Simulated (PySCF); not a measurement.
Gas-phase reaction: C6H6 + H2 ⇌ 2 C3H4 (allene)

Computed with PySCF (xtb for GFN2) and rigid-rotor harmonic-oscillator thermochemistry at 1 bar. 'Table' is the NASA 1993 thermochemical table (part measured, part estimated). † marks an energy on the PBE0/def2-TZVP geometry and frequencies; other levels use their own. MP2 freezes the core. All species are closed-shell singlets. MP2 isn't extrapolated to the basis-set limit.

Levels: a) BLYP/def2-TZVP†; b) MP2/def2-TZVPP†; c) GFN2-xTB; d) M06-2X/def2-TZVP†; e) PBE0/def2-SVP†.

Question: Order the levels by the distance of their ΔH°(298 K) from the table for this reaction, closest first.

Answer: c (+1 kJ), d (-10 kJ), e (+23 kJ), b (+40 kJ), a (-56 kJ)

The table gives 299 kJ. The order holds for this reaction alone, and for the 1993 entries, some of which have been revised since.
